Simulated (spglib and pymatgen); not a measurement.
# Er$_{3}$(CoGe$_{2}$)$_{2}$ in C2/m

Space group C2/m (No. 12); a = 10.5313 Å, b = 4.0906 Å, c = 7.9015 Å, α = γ = 90.00°, β = 107.60°

| atom | site | symmetry | x | y | z |
|---|---|---|---|---|---|
| Er | 4i | m | 0.3757 | 0.0000 | 0.3079 |
| Er | 2a | 2/m | 0.0000 | 0.0000 | 0.0000 |
| Co | 4i | m | 0.3065 | 0.0000 | 0.6260 |
| Ge | 4i | m | 0.0964 | 0.0000 | 0.3987 |
| Ge | 4i | m | 0.2077 | 0.5000 | 0.0803 |

Question: How many optical modes are there at Γ, of which symmetry, and which show in IR and Raman spectra?

Answer: Point group 2/m, 9 atoms in the primitive cell, 27 modes. Γ = 8Ag + 4Bg + 5Au + 10Bu. Acoustic: Au + 2Bu. IR active: 4Au + 8Bu. Raman active: 8Ag + 4Bg. Silent: none. (Labels as in phonopy's character tables, standard setting.)

The structure is the DFT-relaxed one (GGA, GGA+U or r2SCAN) of Materials Project entry mp-1078499. Worked out with spglib and pymatgen to 0.01 Å.
